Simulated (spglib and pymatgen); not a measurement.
Here is the system:

```yaml
crystal:
  lattice:
    - [9.95845, 0.00000, 0.00000]
    - [0.00000, 5.82198, 0.00000]
    - [0.00000, 0.00000, 4.76741]
  atoms:
    - { symbol: Co, position: [0.78082, 0.75000, 0.44434] }
    - { symbol: Co, position: [0.21918, 0.25000, 0.55566] }
    - { symbol: Co, position: [0.71918, 0.25000, 0.94434] }
    - { symbol: Co, position: [0.28082, 0.75000, 0.05566] }
    - { symbol: P, position: [0.90464, 0.25000, 0.41279] }
    - { symbol: P, position: [0.09536, 0.75000, 0.58721] }
    - { symbol: P, position: [0.59536, 0.75000, 0.91279] }
    - { symbol: P, position: [0.40464, 0.25000, 0.08721] }
    - { symbol: O, position: [0.94644, 0.75000, 0.66477] }
    - { symbol: O, position: [0.05356, 0.25000, 0.33523] }
    - { symbol: O, position: [0.55356, 0.25000, 0.16477] }
    - { symbol: O, position: [0.44644, 0.75000, 0.83523] }
    - { symbol: O, position: [0.88485, 0.25000, 0.73065] }
    - { symbol: O, position: [0.11515, 0.75000, 0.26935] }
    - { symbol: O, position: [0.61515, 0.75000, 0.23065] }
    - { symbol: O, position: [0.38485, 0.25000, 0.76935] }
    - { symbol: O, position: [0.82865, 0.04354, 0.26521] }
    - { symbol: O, position: [0.17135, 0.95646, 0.73479] }
    - { symbol: O, position: [0.67135, 0.95646, 0.76521] }
    - { symbol: O, position: [0.32865, 0.04354, 0.23479] }
    - { symbol: O, position: [0.32865, 0.45646, 0.23479] }
    - { symbol: O, position: [0.67135, 0.54354, 0.76521] }
    - { symbol: O, position: [0.17135, 0.54354, 0.73479] }
    - { symbol: O, position: [0.82865, 0.45646, 0.26521] }
```

**Question.** What is the symmetry of this crystal? Give space group, standard cell and sites.

**Answer.** Orthorhombic, point group mmm, Pearson symbol oP24; the primitive cell holds 24 atoms. Sites, in one of the equivalent choices of origin:

Space group Pnma (No. 62); a = 9.958 Å, b = 5.822 Å, c = 4.767 Å, α = β = γ = 90.00°

```tsv
atom	site	symmetry	x	y	z
Co	4c	.m.	0.2192	0.2500	0.5557
P	4c	.m.	0.4046	0.2500	0.0872
O	4c	.m.	0.0536	0.2500	0.3352
O	4c	.m.	0.1151	0.7500	0.2693
O	8d	1	0.3287	0.0435	0.2348
```

Coordinates from mp-504098 of the Materials Project (computed, not measured). By spglib and pymatgen, symprec 0.01 Å.
